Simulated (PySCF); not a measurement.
B(AsH2)(OH)(OMe) (CH₆AsBO₂), SMILES O(C)B([AsH2])O.

Geometry: r2SCAN-D4/def2-SVP. This is a generated structure with no PubChem entry under its InChIKey; it may be hypothetical. The values are those of a single conformer.

Two levels are set side by side: PBE/def2-TZVP (PySCF) and B3LYP/def2-TZVP (PySCF). Same geometry, gas phase. Differences are taken from unrounded values.

```csv
quantity,B3LYP
orbital gap (eV),6.88
highest occupied level (eV),-6.99
lowest empty level (eV),-0.11
dipole moment (D),1.59
mean polarisability (bohr³),65.8
```

Q: What does PBE give, and how far is it from B3LYP? (Estimate from the structure and the level; the computed values follow.)

A: 
```
quantity                       PBE  PBE minus B3LYP
---------------------------  -----  ---------------
orbital gap (eV)              5.39            -1.49
highest occupied level (eV)  -6.06             0.93
lowest empty level (eV)      -0.68            -0.57
dipole moment (D)             1.62             0.03
mean polarisability (bohr³)   68.1              2.2
```

Without exact exchange PBE keeps part of each electron's self-repulsion, which lifts occupied levels and narrows the gap. PBE's more diffuse valence density responds more strongly to a field. Differences between two approximate levels are no errors against the true value.

Rough cost on one machine, each run with all the roots and properties that it gave: B3LYP against PBE within a factor of 2.
